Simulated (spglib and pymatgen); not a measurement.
## RbCd4As3 in R-3m

Space group R-3m, hexagonal axes (No. 166); a = b = 4.5779 Å, c = 37.4184 Å, α = β = 90.00°, γ = 120.00°

| atom | site | symmetry | x | y | z |
|---|---|---|---|---|---|
| Rb | 3b | -3m | 0.0000 | 0.0000 | 0.5000 |
| Cd | 6c | 3m | 0.0000 | 0.0000 | 0.0862 |
| Cd | 6c | 3m | 0.0000 | 0.0000 | 0.3027 |
| As | 6c | 3m | 0.0000 | 0.0000 | 0.2310 |
| As | 3a | -3m | 0.0000 | 0.0000 | 0.0000 |

**Question.** Decompose the zone-centre vibrations into irreducible representations and say which are IR or Raman active.

**Answer.** Point group -3m, 8 atoms in the primitive cell, 24 modes. Γ = 3A1g + 3Eg + 5A2u + 5Eu. Acoustic: A2u + Eu. IR active: 4A2u + 4Eu. Raman active: 3A1g + 3Eg. Silent: none. (Labels as in phonopy's character tables, standard setting.)

**Question.** Which tensor components does the point group allow?

**Answer.** 
* **Point group**: -3m
* **Centre of inversion**: yes
* **Chiral (Sohncke) group**: no
* **Spontaneous polarisation**: forbidden
* **Dielectric tensor**: 2 independent; non-zero ε11, ε22, ε33
* **Piezoelectric tensor**: all zero
* **Elastic tensor**: 6 independent; non-zero C11, C12, C13, C14, C22, C23, C24, C33, C44, C55, C56, C66

(Cartesian frame: a along x, b in the xy plane; Voigt indices.)

Structure: Materials Project mp-1086664, relaxed with DFT. Worked out with spglib and pymatgen to 0.01 Å.
